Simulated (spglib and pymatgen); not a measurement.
Space group Amm2 (No. 38); a = 8.0692 Å, b = 4.8951 Å, c = 8.4667 Å, α = 90.00°, β = 90.00°, γ = 90.00°

```
atom  site  symmetry       x       y       z
----  ----  --------  ------  ------  ------
Nb      4c       .m.  0.1840  0.0000  0.3244
Nb      4c       .m.  0.3046  0.0000  0.6590
V       2a       mm2  0.0000  0.0000  0.8445
V       4e       m..  0.5000  0.2469  0.4134
V       2b       mm2  0.5000  0.5000  0.6715
Ni      4c       .m.  0.2443  0.0000  0.9999
Ni      4d       m..  0.0000  0.2547  0.0953
```

All Nb atoms are moved by 0.15 Å along [010], the rest is kept.

Question: Give the symmetry of the changed crystal and its independent sites.

Answer: Monoclinic, point group m (order 2, from 4), Pearson symbol mP12. (No energy is implied.) Sites in one of the equivalent settings:

Space group Pm (No. 6); a = c = 4.8900 Å, b = 8.0692 Å, α = γ = 90.00°, β = 119.93°

```json
[
 {"atom": "Nb", "site": "2c", "symmetry": "1", "x": "0.6450", "y": "0.1840", "z": "0.2937"},
 {"atom": "Nb", "site": "2c", "symmetry": "1", "x": "0.3104", "y": "0.3046", "z": "0.6283"},
 {"atom": "V", "site": "1a", "symmetry": "m", "x": "0.1555", "y": "0.0000", "z": "0.8445"},
 {"atom": "V", "site": "1b", "symmetry": "m", "x": "0.8335", "y": "0.5000", "z": "0.6603"},
 {"atom": "V", "site": "1b", "symmetry": "m", "x": "0.3397", "y": "0.5000", "z": "0.1665"},
 {"atom": "V", "site": "1b", "symmetry": "m", "x": "0.8285", "y": "0.5000", "z": "0.1715"},
 {"atom": "Ni", "site": "2c", "symmetry": "1", "x": "0.0001", "y": "0.2443", "z": "0.9999"},
 {"atom": "Ni", "site": "1a", "symmetry": "m", "x": "0.1594", "y": "0.0000", "z": "0.3500"},
 {"atom": "Ni", "site": "1a", "symmetry": "m", "x": "0.6500", "y": "0.0000", "z": "0.8406"}
]
```

Structure: Materials Project mp-1220599, relaxed with DFT. Analysis: spglib and pymatgen, 0.01 Å.
